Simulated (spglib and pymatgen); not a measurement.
Ca(CoSi)$_{2}$ in I4/mmm

Space group I4/mmm (No. 139); a = b = 3.8701 Å, c = 9.8765 Å, α = β = γ = 90.00°

```
atom  site  symmetry       x       y       z
----  ----  --------  ------  ------  ------
Ca      2a     4/mmm  0.0000  0.0000  0.0000
Co      4d      -4m2  0.0000  0.5000  0.2500
Si      4e       4mm  0.0000  0.0000  0.3662
```

**Question.** How many optical modes are there at Γ, of which symmetry, and which show in IR and Raman spectra?

**Answer.** Point group 4/mmm, 5 atoms in the primitive cell, 15 modes. Γ = A1g + B1g + 2Eg + 3A2u + 3Eu. Acoustic: A2u + Eu. IR active: 2A2u + 2Eu. Raman active: A1g + B1g + 2Eg. Silent: none. (Labels as in phonopy's character tables, standard setting.)

Structure: Materials Project mp-1070152, relaxed with DFT. Analysis: spglib and pymatgen, 0.01 Å.
